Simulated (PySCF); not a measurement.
Gas-phase reaction: 3 WF6 + O3 ⇌ 3 WOF4 + 3 F2

Method: PySCF energies plus ideal-gas RRHO corrections (1 bar). † marks an energy on the PBE0/def2-TZVP geometry and frequencies; other levels use their own. MP2 and CCSD(T) freeze the core. All species are closed-shell singlets. B3LYP is the form with VWN-RPA correlation. W: scalar-relativistic def2 core potential, no spin-orbit coupling. MP2 isn't extrapolated to the basis-set limit. CCSD(T) isn't extrapolated to the basis-set limit. Strong static correlation: O3. Warning, large T1 diagnostic: O3, WF6, WOF4 (CCSD(T)/def2-SVP†).

```
level               ΔH°(298 K), kJ
------------------  --------------
B3LYP/def2-TZVP†               ___
BLYP/def2-TZVP†                881
CCSD(T)/def2-SVP†              ___
HF/def2-TZVP†                  ___
M06-2X/def2-TZVP†              852
MP2/def2-TZVPP†                825
PBE/def2-SVP                   969
PBE/def2-TZVP†                 917
ωB97X-V/def2-TZVP†             ___
```

What belongs in the gaps?


- B3LYP/def2-TZVP†, ΔH°(298 K), kJ: 883
- CCSD(T)/def2-SVP†, ΔH°(298 K), kJ: 824
- HF/def2-TZVP†, ΔH°(298 K), kJ: 837
- ωB97X-V/def2-TZVP†, ΔH°(298 K), kJ: 903
